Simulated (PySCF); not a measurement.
Gas-phase reaction: 6 H2CSiH2 ⇌ 3 vinylsilane + Si + Si2H6

Computed with PySCF and rigid-rotor harmonic-oscillator thermochemistry at 1 bar. † marks an energy on the PBE0/def2-TZVP geometry and frequencies; other levels use their own. MP2 and CCSD(T) freeze the core. 6-31G* has spherical d functions here. Open shells (unrestricted): Si (multiplicity 3, electronic degeneracy 9); the rest are closed-shell singlets. Spin-orbit splitting is ignored; it lowers the true energy and changes the entropy of Si. B3LYP is the form with VWN-RPA correlation. H2CSiH2: computed as isolated molecules; such fragments, hydroxides, amides, oligomers or adducts are transient or little studied in the gas. MP2 isn't extrapolated to the basis-set limit; its ΔH°(298 K) is -406.4 kJ in def2-SVP and -354.8 kJ in def2-TZVPP. CCSD(T) isn't extrapolated to the basis-set limit; its ΔH°(298 K) is -401.6 kJ in def2-SVP and -361.4 kJ in def2-TZVPP. The harmonic model lacks anharmonicity and excited electronic states, which grow with temperature; levels with a mode under 35 cm⁻¹ are left out. Internal rotation in vinylsilane, Si2H6 is treated as a harmonic vibration of one conformer, which makes the entropy rough.

| level | ΔE electronic, kJ | ΔH°(298 K), kJ | ΔS°(298 K), J/K | ΔG°(800 K), kJ |
|---|---|---|---|---|
| B3LYP/6-31G* | -414 | -394 | -174 | -254 |
| CCSD(T)/def2-SVP† | -420 | -402 | -169 | -266 |
| M06-2X/def2-TZVP† | -383 | -365 | -169 | -229 |
| MP2/def2-TZVPP† | -373 | -355 | -169 | -219 |
| PBE/def2-TZVP† | -330 | -312 | -169 | -176 |
| PBE0/def2-TZVP | -393 | -375 | -169 | -239 |
| LDA/def2-TZVP† | -313 | -295 | -169 | -159 |
ΔH° is lowest at CCSD(T)/def2-SVP† and highest at LDA/def2-TZVP†. No reference value is set beside these.
